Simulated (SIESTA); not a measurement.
Band structure of NaI (P1, 2 atoms in the cell).

```yaml
crystal:
  lattice:
    - [0.00000, 3.21866, 3.21866]
    - [3.21866, 0.00000, 3.21866]
    - [3.21866, 3.21866, 0.00000]
  atoms:
    - { symbol: Na, position: [0.00380, 0.99879, 0.99524] }
    - { symbol: I, position: [0.49620, 0.50121, 0.50476] }
```

Method of the run: GGA PBE, numerical atomic orbitals DZP, PseudoDojo PBE standard norm-conserving potentials (rewritten from UPF to PSML) in SIESTA.

Settings: XC.functional = GGA; XC.authors = PBE; potentials = PseudoDojo PBE standard; PAO.BasisSize = DZP; PAO.EnergyShift = 0.005 Ry; MeshCutoff = 300 Ry; kgrid.MonkhorstPack = 5 5 5; OccupationFunction = FD; ElectronicTemperature = 232.09 K; MaxSCFIterations = 150; SCF.Mixer.Method = Pulay; SCF.Mixer.Weight = 0.1; SCF.Mixer.History = 8; SCF.DM.Tolerance = 1.0E-05.

The starting cell comes from a database of computed structures (which also holds hypothetical and non-ambient phases and stackings), without a prior relaxation at this level. Its atoms were displaced at random from the sites of space group no. 225. Spin-orbit coupling is off. Values carry the incompleteness of an atom-centred basis.

**Question.** Predict the gap along the standard path and the places of the band edges.

**Answer.** The gap along the path is 3.82 eV, direct at Γ to within 0.01 eV.

Levels in eV from the top of the valence band on the path, bands 5 to 9:
```tsv
point	5	6	7	8	9
Γ	-11.06	0.00	0.00	0.00	3.82
X	-10.63	-1.99	-0.77	-0.77	4.53
W	-10.62	-1.47	-1.47	-0.97	5.89
K	-10.63	-1.71	-1.40	-0.62	5.28
L	-10.72	-2.27	-0.28	-0.28	5.26
U	-10.63	-1.71	-1.40	-0.62	5.28
```

Higher empty bands are left out: an atom-centred basis made for the valence describes them poorly.
